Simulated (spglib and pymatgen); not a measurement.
Consider the following.

```cif
data_Bi2Gd2O12Sr4
_chemical_formula_sum 'Sr4 Gd2 Bi2 O12'
_space_group_name_H-M_alt 'P 1'
_space_group_IT_number 1
_cell_length_a 5.97954
_cell_length_b 6.14160
_cell_length_c 10.43681
_cell_angle_alpha 90.000
_cell_angle_beta 124.963
_cell_angle_gamma 90.000
loop_
_space_group_symop_operation_xyz
  'x, y, z'
loop_
_atom_site_label
_atom_site_type_symbol
_atom_site_fract_x
_atom_site_fract_y
_atom_site_fract_z
_atom_site_occupancy
Sr1 Sr 0.26467 0.45332 0.25214 1
Sr2 Sr 0.73533 0.54668 0.74786 1
Sr3 Sr 0.73533 0.95332 0.24786 1
Sr4 Sr 0.26467 0.04668 0.75214 1
Gd1 Gd 0.50000 0.00000 0.50000 1
Gd2 Gd 0.50000 0.50000 0.00000 1
Bi1 Bi 0.00000 0.00000 0.00000 1
Bi2 Bi 0.00000 0.50000 0.50000 1
O1 O 0.14440 0.03884 0.24120 1
O2 O 0.85560 0.96116 0.75880 1
O3 O 0.85560 0.53884 0.25880 1
O4 O 0.14440 0.46116 0.74120 1
O5 O 0.25027 0.71425 0.05514 1
O6 O 0.74973 0.28575 0.94486 1
O7 O 0.74973 0.21425 0.44486 1
O8 O 0.25027 0.78575 0.55514 1
O9 O 0.33703 0.19709 0.04787 1
O10 O 0.66297 0.80291 0.95213 1
O11 O 0.66297 0.69709 0.45213 1
O12 O 0.33703 0.30291 0.54787 1
```

Problem. Find the space group, the conventional cell and the occupied Wyckoff positions.

Solution. Monoclinic, point group 2/m, Pearson symbol mP20; the primitive cell holds 20 atoms. Sites, in one of the equivalent choices of origin:

Space group P2₁/c (No. 14); a = 5.980 Å, b = 6.142 Å, c = 10.435 Å, α = 90.00°, β = 124.95°, γ = 90.00°

| atom | site | symmetry | x | y | z |
|---|---|---|---|---|---|
| Sr | 4e | 1 | 0.2396 | 0.4533 | 0.2521 |
| Gd | 2d | -1 | 0.5000 | 0.0000 | 0.5000 |
| Bi | 2a | -1 | 0.0000 | 0.0000 | 0.0000 |
| O | 4e | 1 | 0.3380 | 0.0388 | 0.2412 |
| O | 4e | 1 | 0.1400 | 0.2142 | 0.4449 |
| O | 4e | 1 | 0.7587 | 0.1971 | 0.0479 |

Structure: Materials Project mp-1208851, relaxed with DFT. Worked out with spglib and pymatgen to 0.01 Å.
